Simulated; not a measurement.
## MgO (001) on Au(100): work function and capacitance

Wanted: Δφ, ε and EOT of MgO (001) on Au(100).

Main program and level: unnamed code; plane-wave DFT, PBE-D3(BJ), built-in PAW, in the first sound run; inputs show where later runs differ.

## (1) The structure

The cell holds 4 atoms: 4 Au. Cell: a = 2.977 Å, b = 2.977 Å, c = 23.968 Å, α = 90.0°, β = 90.0°, γ = 90.0°. Vacuum lies along c.

## (2) The bare metal

The metal alone, strained to the film's lattice, gives the work function from which the change is counted. The dipole correction removes the false field that a one-sided slab makes across the periodic vacuum, so each face gets a flat vacuum level of its own.

input.yaml

```yaml
crystal:
  lattice:
    - [2.97691955, 0.0, 0.0]
    - [0.0, 2.97691955, 0.0]
    - [0.0, 0.0, 23.9683443986]
  atoms:
    - { symbol: Au, position: [0.5, 0.5, 0.375495272] }
    - { symbol: Au, position: [0.0, 0.0, 0.458498424] }
    - { symbol: Au, position: [0.5, 0.5, 0.541501576] }
    - { symbol: Au, position: [0.0, 0.0, 0.624504728] }
kpoints:
  mp_grid: { grid: [12, 12, 1] }
hamiltonian:
  xc: pbe
  dispersion: d3bj
scf:
  occupations: { method: fermi_dirac, width: 0.1 }
  convergence: { dr2_threshold: 1.0e-09 }
efield:
  axis: 3
  dipole_correction: true
  ramp_position: 0.97
  ramp_width: 0.06
relax:
  f_tol: 0.01
  max_steps: 90
  constraints: [{ sites: [0, 1] }]
output:
  write_potential: true
  write_density: true
  volumetric_format: npy
```

Started as:

```
dft run input.yaml --threads 4 --pin off --max-ram 12288MiB --backend cpu --events-out ev --progress --plain --runs-dir out
```

Numbers of over 12 decimals in the logs are rounded to 6 here.

The log of the run:

```text
Engine: dft, aarch64-unknown-linux-gnu
Pseudopotentials: kind: paw
Pseudopotential: Au, paw, valence charge 19, recommended cutoff 420 eV (normal), Au.paw
Functional definition: PBE
  parameter kappa = 0.804
  parameter beta = 0.066725
  exchange = pbe_x(kappa = kappa, mu = beta*pi^2/3)
  correlation = pbe_c(beta = beta)
Crystal: 4 atoms, lattice volume = 212.409 Å³
Basis set: ecut = 420 eV, 3997 PW (Γ), exchange–correlation on 40×40×324 points (8 copies of the dense FFT grid, shifted against one another)
Bands: 46, of which v1, the nominal top of the filled ones, is band 38 counted from 1 (37 counted from 0)
Symmetry: 8 space group operations
k-points: 28 of 144
Non-local potential: Au, projectors of the file, l = 0: 3, l = 1: 2, l = 2: 2, l = 3: 1
PAW form: soft (Blöchl's): semilocal exchange-correlation on the pseudo side does not see the compensation charge
PAW one-centre angular grid: Au, 590 points (default); XC on 64 Gauss nodes
Initial density: superposition of atomic densities (neutral atoms: chi_scale 0, normalization atom), corrected by the library's trained network
Initial wavefunctions: pseudopotential atomic-orbital guess
Functional: x = pbe(κ = 0.804, μ = 0.219515), c = pbe(β = 0.066725)
SCF iter   1: F=—  HF=-52598.133006 eV  |F-HF|=—  |Δ(HF+E_count)|=         —  Δρ=2.34e-3  dr2=1.25e-1  ethr=1.77e-3  p=0.000 e·Å  D=4.14e-13 V/Å  ΔV_dip=-0.00 eV  dr2_dipole=3.94e-8  V_vac-E_F(+/−)=4.76/4.76 eV  ⟨swp⟩=8.4  Hψ=5603  notcnv=0  defer=4
efield: sawtooth ramp at fractional position 0.9700 (set: `efield.ramp_position`, or a place that a band, a saddle search or an elastic batch's reference lends), width 0.0600; the density the first Hamiltonian is built on has a dipole p = 0.000 e·Å; the dipole correction subtracts the counter field D = 4.14e-13 V/Å, which shifts the + side's vacuum level by -0.00 eV against the − side's; the planar-averaged density in the ramp window peaks in size at 1.2e-5 e/Å³
preconditioner: auto → LDOS  [metal: Δε(μ)=0.070 eV  Ē_g=8.495 eV  σ=0.100 eV  W_gap=0.17  n_scr=44 (ndim 8)  ℏωp=16.9 eV  f_vac=0.610  D(μ)=1.17/eV (n_scr^D=6)  β→1.0]
SCF iter   2: F=—  HF=-52598.138137 eV  |F-HF|=—  |Δ(HF+E_count)|=   5.13e-3  Δρ=2.10e-3  dr2=4.90e-2  ethr=1.65e-4  p=-0.000 e·Å  D=-2.22e-5 V/Å  ΔV_dip=0.00 eV  dr2_dipole=7.46e-8  V_vac-E_F(+/−)=5.08/5.08 eV  ⟨swp⟩=2.2  Hψ=2216  notcnv=0  defer=40
SCF iter   3: F=—  HF=-52598.131145 eV  |F-HF|=—  |Δ(HF+E_count)|=   6.99e-3  Δρ=4.49e-4  dr2=9.54e-4  ethr=6.44e-5  p=-0.000 e·Å  D=-8.47e-6 V/Å  ΔV_dip=0.00 eV  dr2_dipole=1.29e-8  V_vac-E_F(+/−)=5.00/5.00 eV  ⟨swp⟩=2.0  Hψ=1762  notcnv=0  defer=40
SCF iter   4: F=—  HF=-52598.131203 eV  |F-HF|=—  |Δ(HF+E_count)|=   5.77e-5  Δρ=1.76e-4  dr2=9.51e-5  ethr=1.25e-6  p=-0.000 e·Å  D=-2.31e-6 V/Å  ΔV_dip=0.00 eV  dr2_dipole=4.97e-10  V_vac-E_F(+/−)=5.00/5.00 eV  ⟨swp⟩=3.0  Hψ=2325  notcnv=0  defer=40
SCF iter   5: F=—  HF=-52598.131063 eV  |F-HF|=—  |Δ(HF+E_count)|=   1.40e-4  Δρ=4.25e-5  dr2=4.51e-6  ethr=1.25e-7  p=-0.000 e·Å  D=-8.71e-7 V/Å  ΔV_dip=0.00 eV  dr2_dipole=8.10e-11  V_vac-E_F(+/−)=5.00/5.00 eV  ⟨swp⟩=2.5  Hψ=2195  notcnv=0  defer=40
SCF iter   6: F=—  HF=-52598.131060 eV  |F-HF|=—  |Δ(HF+E_count)|=   3.03e-6  Δρ=1.33e-5  dr2=2.98e-7  ethr=5.94e-9  p=-0.000 e·Å  D=-2.33e-7 V/Å  ΔV_dip=0.00 eV  dr2_dipole=8.79e-12  V_vac-E_F(+/−)=5.01/5.01 eV  ⟨swp⟩=2.3  Hψ=2115  notcnv=0  defer=40
SCF iter   7: F=—  HF=-52598.131060 eV  |F-HF|=—  |Δ(HF+E_count)|=   3.28e-7  Δρ=4.20e-6  dr2=3.51e-8  ethr=3.92e-10  p=-0.000 e·Å  D=-4.54e-8 V/Å  ΔV_dip=0.00 eV  dr2_dipole=5.85e-13  V_vac-E_F(+/−)=5.01/5.01 eV  ⟨swp⟩=2.4  Hψ=2043  notcnv=0  defer=40
SCF iter   8: F=—  HF=-52598.131060 eV  |F-HF|=—  |Δ(HF+E_count)|=   3.21e-8  Δρ=1.28e-6  dr2=3.21e-9  ethr=4.61e-11  p=-0.000 e·Å  D=-3.10e-9 V/Å  ΔV_dip=0.00 eV  dr2_dipole=2.06e-19  V_vac-E_F(+/−)=5.01/5.01 eV  ⟨swp⟩=2.2  Hψ=2056  notcnv=0  defer=40
SCF iter   9: F=-52598.131060 eV  HF=-52598.131060 eV  |F-HF|=3.97e-9  |Δ(HF+E_count)|=   9.60e-9  Δρ=3.67e-7  dr2=2.62e-10  ethr=1.32e-12  p=0.000 e·Å  D=1.04e-9 V/Å  ΔV_dip=-0.00 eV  dr2_dipole=1.05e-14  V_vac-E_F(+/−)=5.01/5.01 eV  ⟨swp⟩=9.0  Hψ=7944  notcnv=0
SCF 1 converged in 9 iterations: F = -52598.131060 eV  dr2 = 2.62e-10
  greatest PAW one-centre occupation: 1.000 electrons in one spin orbital (limit 2), on the Au atom at site 2 (counted from 0), in its partial waves of l = 0
relax step   1: F+E_penalty+E_count = -52598.13106039 eV  Δ(F+E_penalty+E_count) = +0.000e0 eV  max|allowed force component| = 1.131e-1 eV/Å  Δτ_max = 0.0000 Å  (9 SCF iters, accepted)
Initial density: handed on by an earlier stage of this run
Initial wavefunctions: those handed on with the density
iter 1 solved again at ethr=1.76e-5 eV; its pass at ethr=3.10e-3 eV (dr2=1.34e-2 eV) is discarded
SCF iter   1: F=—  HF=-52598.134074 eV  |F-HF|=—  |Δ(HF+E_count)|=         —  Δρ=2.29e-3  dr2=1.17e-2  ethr=1.76e-5  p=0.000 e·Å  D=1.18e-6 V/Å  ΔV_dip=-0.00 eV  dr2_dipole=3.36e-5  V_vac-E_F(+/−)=4.99/4.99 eV  ⟨swp⟩=2.2  Hψ=4894  notcnv=0  defer=42
efield: sawtooth ramp at fractional position 0.9700 (set: `efield.ramp_position`, or a place that a band, a saddle search or an elastic batch's reference lends), width 0.0600; the density the first Hamiltonian is built on has a dipole p = 0.000 e·Å; the dipole correction subtracts the counter field D = 1.18e-6 V/Å, which shifts the + side's vacuum level by -0.00 eV against the − side's; the planar-averaged density in the ramp window peaks in size at 6.5e-6 e/Å³
preconditioner: auto → LDOS  [metal: Δε(μ)=0.125 eV  Ē_g=8.643 eV  σ=0.100 eV  W_gap=0.30  n_scr=44 (ndim 8)  ℏωp=16.9 eV  f_vac=0.614  D(μ)=1.16/eV (n_scr^D=6)  β→1.0]
SCF iter   2: F=—  HF=-52598.135255 eV  |F-HF|=—  |Δ(HF+E_count)|=   1.18e-3  Δρ=1.95e-3  dr2=1.82e-2  ethr=1.54e-5  p=-0.003 e·Å  D=-2.79e-3 V/Å  ΔV_dip=0.07 eV  dr2_dipole=1.07e-3  V_vac-E_F(+/−)=5.08/5.01 eV  ⟨swp⟩=2.3  Hψ=2172  notcnv=0  defer=42
SCF iter   3: F=—  HF=-52598.131202 eV  |F-HF|=—  |Δ(HF+E_count)|=   4.05e-3  Δρ=3.24e-4  dr2=2.91e-4  ethr=1.54e-5  p=0.000 e·Å  D=4.25e-4 V/Å  ΔV_dip=-0.01 eV  dr2_dipole=3.31e-5  V_vac-E_F(+/−)=4.99/5.00 eV  ⟨swp⟩=2.0  Hψ=2132  notcnv=0  defer=42
SCF iter   4: F=—  HF=-52598.131176 eV  |F-HF|=—  |Δ(HF+E_count)|=   2.67e-5  Δρ=1.25e-4  dr2=4.60e-5  ethr=3.83e-7  p=0.001 e·Å  D=5.62e-4 V/Å  ΔV_dip=-0.01 eV  dr2_dipole=6.56e-8  V_vac-E_F(+/−)=4.99/5.00 eV  ⟨swp⟩=2.3  Hψ=1974  notcnv=0  defer=42
SCF iter   5: F=—  HF=-52598.131058 eV  |F-HF|=—  |Δ(HF+E_count)|=   1.17e-4  Δρ=2.38e-5  dr2=1.18e-6  ethr=6.05e-8  p=0.001 e·Å  D=7.16e-4 V/Å  ΔV_dip=-0.02 eV  dr2_dipole=1.72e-9  V_vac-E_F(+/−)=4.99/5.00 eV  ⟨swp⟩=2.2  Hψ=1890  notcnv=0  defer=42
SCF iter   6: F=—  HF=-52598.131057 eV  |F-HF|=—  |Δ(HF+E_count)|=   1.20e-6  Δρ=7.14e-6  dr2=1.46e-7  ethr=1.55e-9  p=0.001 e·Å  D=7.36e-4 V/Å  ΔV_dip=-0.02 eV  dr2_dipole=3.40e-9  V_vac-E_F(+/−)=4.99/5.00 eV  ⟨swp⟩=2.2  Hψ=2301  notcnv=0  defer=42
SCF iter   7: F=—  HF=-52598.131057 eV  |F-HF|=—  |Δ(HF+E_count)|=   1.09e-7  Δρ=2.02e-6  dr2=1.06e-8  ethr=1.92e-10  p=0.001 e·Å  D=7.52e-4 V/Å  ΔV_dip=-0.02 eV  dr2_dipole=8.82e-11  V_vac-E_F(+/−)=4.99/5.00 eV  ⟨swp⟩=2.0  Hψ=1858  notcnv=0  defer=42
SCF iter   8: F=-52598.131057 eV  HF=-52598.131057 eV  |F-HF|=4.67e-9  |Δ(HF+E_count)|=   8.28e-9  Δρ=6.32e-7  dr2=6.84e-10  ethr=1.32e-12  p=0.001 e·Å  D=7.54e-4 V/Å  ΔV_dip=-0.02 eV  dr2_dipole=4.26e-11  V_vac-E_F(+/−)=4.99/5.00 eV  ⟨swp⟩=7.4  Hψ=8817  notcnv=0
SCF 2 converged in 8 iterations: F = -52598.131057 eV  dr2 = 6.84e-10
  greatest PAW one-centre occupation: 1.000 electrons in one spin orbital (limit 2), on the Au atom at site 1 (counted from 0), in its partial waves of l = 0
relax step   2: F+E_penalty+E_count = -52598.13105732 eV  Δ(F+E_penalty+E_count) = +3.069e-6 eV  max|allowed force component| = 8.342e-2 eV/Å  Δτ_max = 0.0861 Å  (8 SCF iters, rejected (line search))
SCF iter   1: F=—  HF=-52598.134094 eV  |F-HF|=—  |Δ(HF+E_count)|=         —  Δρ=1.22e-3  dr2=3.26e-3  ethr=4.38e-5  p=0.001 e·Å  D=7.53e-4 V/Å  ΔV_dip=-0.02 eV  dr2_dipole=2.62e-5  V_vac-E_F(+/−)=4.99/5.01 eV  ⟨swp⟩=4.1  Hψ=3384  notcnv=0  defer=41
efield: sawtooth ramp at fractional position 0.9700 (set: `efield.ramp_position`, or a place that a band, a saddle search or an elastic batch's reference lends), width 0.0600; the density the first Hamiltonian is built on has a dipole p = 0.001 e·Å; the dipole correction subtracts the counter field D = 7.53e-4 V/Å, which shifts the + side's vacuum level by -0.02 eV against the − side's; the planar-averaged density in the ramp window peaks in size at 8.3e-6 e/Å³
preconditioner: auto → LDOS  [metal: Δε(μ)=0.101 eV  Ē_g=8.626 eV  σ=0.100 eV  W_gap=0.24  n_scr=44 (ndim 8)  ℏωp=16.9 eV  f_vac=0.613  D(μ)=1.15/eV (n_scr^D=6)  β→1.0]
SCF iter   2: F=—  HF=-52598.134530 eV  |F-HF|=—  |Δ(HF+E_count)|=   4.37e-4  Δρ=1.01e-3  dr2=5.63e-3  ethr=4.29e-6  p=0.003 e·Å  D=2.51e-3 V/Å  ΔV_dip=-0.06 eV  dr2_dipole=6.10e-4  V_vac-E_F(+/−)=4.94/5.00 eV  ⟨swp⟩=2.5  Hψ=2704  notcnv=0  defer=41
SCF iter   3: F=—  HF=-52598.133399 eV  |F-HF|=—  |Δ(HF+E_count)|=   1.13e-3  Δρ=2.30e-4  dr2=1.84e-4  ethr=4.29e-6  p=0.001 e·Å  D=4.72e-4 V/Å  ΔV_dip=-0.01 eV  dr2_dipole=1.11e-5  V_vac-E_F(+/−)=5.00/5.01 eV  ⟨swp⟩=2.0  Hψ=2103  notcnv=0  defer=41
SCF iter   4: F=—  HF=-52598.133363 eV  |F-HF|=—  |Δ(HF+E_count)|=   3.65e-5  Δρ=1.09e-4  dr2=3.75e-5  ethr=2.43e-7  p=0.001 e·Å  D=6.01e-4 V/Å  ΔV_dip=-0.01 eV  dr2_dipole=6.06e-8  V_vac-E_F(+/−)=4.99/5.00 eV  ⟨swp⟩=2.9  Hψ=2413  notcnv=0  defer=41
SCF iter   5: F=—  HF=-52598.133233 eV  |F-HF|=—  |Δ(HF+E_count)|=   1.30e-4  Δρ=3.57e-5  dr2=3.69e-6  ethr=4.93e-8  p=0.001 e·Å  D=4.93e-4 V/Å  ΔV_dip=-0.01 eV  dr2_dipole=3.36e-9  V_vac-E_F(+/−)=4.99/5.00 eV  ⟨swp⟩=2.0  Hψ=1814  notcnv=0  defer=41
SCF iter   6: F=—  HF=-52598.133227 eV  |F-HF|=—  |Δ(HF+E_count)|=   6.28e-6  Δρ=5.74e-6  dr2=1.63e-7  ethr=4.86e-9  p=0.001 e·Å  D=4.64e-4 V/Å  ΔV_dip=-0.01 eV  dr2_dipole=1.34e-9  V_vac-E_F(+/−)=4.99/5.00 eV  ⟨swp⟩=2.0  Hψ=2003  notcnv=0  defer=41
SCF iter   7: F=—  HF=-52598.133227 eV  |F-HF|=—  |Δ(HF+E_count)|=   2.15e-8  Δρ=1.55e-6  dr2=6.32e-9  ethr=2.15e-10  p=0.001 e·Å  D=4.55e-4 V/Å  ΔV_dip=-0.01 eV  dr2_dipole=7.10e-13  V_vac-E_F(+/−)=4.99/5.00 eV  ⟨swp⟩=2.0  Hψ=2106  notcnv=0  defer=41
SCF iter   8: F=-52598.133227 eV  HF=-52598.133227 eV  |F-HF|=1.06e-9  |Δ(HF+E_count)|=   6.30e-9  Δρ=3.98e-7  dr2=4.84e-10  ethr=1.32e-12  p=0.001 e·Å  D=4.54e-4 V/Å  ΔV_dip=-0.01 eV  dr2_dipole=1.05e-13  V_vac-E_F(+/−)=4.99/5.00 eV  ⟨swp⟩=9.4  Hψ=8500  notcnv=0
SCF 3 converged in 8 iterations: F = -52598.133227 eV  dr2 = 4.84e-10
relax step   3: F+E_penalty+E_count = -52598.13322673 eV  Δ(F+E_penalty+E_count) = -2.166e-3 eV  max|allowed force component| = 3.339e-3 eV/Å  Δτ_max = 0.0420 Å  (8 SCF iters, accepted)
NSCF: frozen V_eff on 28 k-points
the band table was solved once a step of the walk had ended and its energy, with any forces and stress, was formed, with the checks that follow a solve (6986 applications of the Hamiltonian). They found nothing against the state; the energy, forces and stress were not computed again (output.eigenvalues in the input reference)
WARN: The output density's exchange-correlation potential varies sharply where the density is thin. Do not read a vacuum level from v_tot or v_xc, or from such a field of the output density. On a cell that repeats whose density bears no net charge and no dipole along the vacuum's axis use v_es (v_loc + v_h of the components); under efield.dipole_correction with no amplitude use v_es + v_field, which holds any externa [...]
SCF converged after 8 iterations
Free energy (F): -52598.133227 eV
Harris-Foulkes:  -52598.133227 eV  (|F-HF|=1.06e-9)
Internal energy: -52598.094293 eV  (E = F + TS)
E sigma→0 (E₀):  -52598.113760 eV
Entropy (-TS):   -0.038934 eV (-9.733 meV/atom)
Fermi energy:    3.170208 eV
Dipole field:    D = 0.000454 V/Å  (p = 0.000533 e·Å, saw-weighted, corrected)
Work function:   Φ+ = 4.9935 eV   Φ− = 5.0044 eV
Levels:          The Fermi level and band energies are counted from a zero that moves with the ramp; work functions are not
--- Per-component energies (eV) ---
  E_band       = -2118.859745
  E_kinetic    = 2416.961075
  E_local      = -115019.549753  (includes V_loc(G=0)·N_el)
  E_nonlocal   = 298.387057
  E_hartree    = 56365.147698
  E_xc         = -908.944876
  E_vxc        = -1096.499146  (∫ρ·V_xc dr)
  E_paw        = -38828.079994  (= ΣΔE_a)
  E_vpaw       = -1448.458055  (= ΣTr[D̂ρ^β])
  E_aug_tail   = 0.005714  (compensation charges beyond the density's cutoff)
  E_efield     = 0.000000  (sawtooth field / dipole correction)
  E_vefield    = 0.000492  (∫n·V_field dr)
  E_ewald      = 43079.810893
  E_disp       = -1.832106  (pairwise vdW)
  E_smearing   = -0.038934  (= −TS)
  E_closure    = -0.000000  (closes the sum)
  Σ components = -52598.133227   (vs F -52598.133227, Δ=0.00e0)
--- Forces (eV/Å), atoms counted from 1 ---
  atom   1  Au    -0.00000000     0.00000000     0.10978888
  atom   2  Au    -0.00000000     0.00000000    -0.10699536
  atom   3  Au    -0.00000000     0.00000000     0.00054375
  atom   4  Au     0.00000000     0.00000000    -0.00333854
  max |Σ_I F_I| component: 1.27e-6 eV/Å
--- Band table (eV; the first three rows and the last of 28) ---
  k-point 0: bands = [... 34 lower, 0.7701, 1.1465, 1.3204, 1.4596, 1.4596, 3.0726, 5.0054, 8.0458, ... 4 higher]
  k-point 1: bands = [... 34 lower, 0.9203, 1.0483, 1.2695, 1.3709, 1.4973, 3.3335, 5.3552, 8.1500, ... 4 higher]
  k-point 2: bands = [... 34 lower, 0.9077, 0.9148, 1.2643, 1.5090, 1.5720, 3.9484, 6.1941, 8.4277, ... 4 higher]
  k-point 27: bands = [... 34 lower, 1.8201, 1.8453, 5.1968, 5.1968, 7.6922, 7.6922, 7.7093, 7.7199, ... 4 higher]
--- Relaxed structure (3 steps of the walk, 2 accepted, 0 SCFs on fresh bases) ---
  F+E_penalty+E_count = -52598.13322673 eV   max|allowed force component| = 3.339e-3 eV/Å
  atoms:
    - { symbol: Au, position: [0.5, 0.5, 0.375495] }
    - { symbol: Au, position: [0.0, 0.0, 0.458498] }
    - { symbol: Au, position: [0.5, 0.5, 0.540872] }
    - { symbol: Au, position: [0, 0.0, 0.622754] }
```

Wall time 21 s (4 threads of Arm Neoverse V1, shared host); peak memory 0.58 GiB; 81 s of CPU time.

The steps of the relaxation:

```
step  energy less that of the first step (eV)  largest force component (eV/Å)
   1                                   0.0000                          0.1131
   2                                   0.0000                          0.0834
   3                                  -0.0022                          0.0033
```

Relaxation step 2 was tried and not accepted.

The run keeps the 8 symmetry operations that it works with, so distortions that break them were not tested.

The atoms that moved most (Å):

```
atom     dx     dy      dz  length
 Au4  0.000  0.000  -0.042   0.042
 Au3  0.000  0.000  -0.015   0.015
```

Final coordinates:

```xyz
4
Lattice="2.9769 0.0000 0.0000 0.0000 2.9769 0.0000 0.0000 0.0000 23.9683" Properties=species:S:1:pos:R:3
Au    1.4885    1.4885    9.0000
Au    0.0000    0.0000   10.9894
Au    1.4885    1.4885   12.9638
Au    0.0000    0.0000   14.9264
```

Numbers from this step:

```yaml
energy_at_zero_smearing: -52598.1138 eV
work_function_upper_face: 4.994 eV
dipole_along_the_normal: 5.33e-4 e·Å
```

Running mean over 1.989 and then 2.105 Å of the planar mean; the ramp of the sawtooth is left out. Table of electron's electrostatic potential energy less the Fermi level by z:

z (Å), electron's electrostatic potential energy less the Fermi level (eV) and a bar from the least value:
```
        3       5.00 ##############################
        4       5.00 ##############################
        5       5.00 ##############################
        6       4.89 ##############################
        7       3.38 ##########################
        8      -1.50 ###############
        9      -6.37 ####
       10      -7.91 #
       11      -8.14 
       12      -8.23 
       13      -8.23 
       14      -8.05 
       15      -6.21 #####
       16      -1.10 ################
       17       3.60 ###########################
       18       4.90 ##############################
       19       4.99 ##############################
       20       4.99 ##############################
       21       4.99 ##############################
```

The relaxation took 3 steps and lowered the energy by 0.0022 eV; the largest force on the free atoms ends at 0.0033 eV/Å.

The work function of the upper face is 4.99 eV.

[end of part 1 of 5]

[Logs are printed without paths, hosts, clocks, repeated set-up lines and the standing remarks that a program may print on its own settings, such as how far it seeks lower states.]

[Hosts, paths, dates, database ids (printed as entryN), source tags and the programs' standing remarks are cut or masked in the printed files.]

[Maps of the electrostatic potential energy from the program leave out the sawtooth potential of an applied field or a dipole correction, so their vacuum need not be flat; planar profiles and work functions include it.]
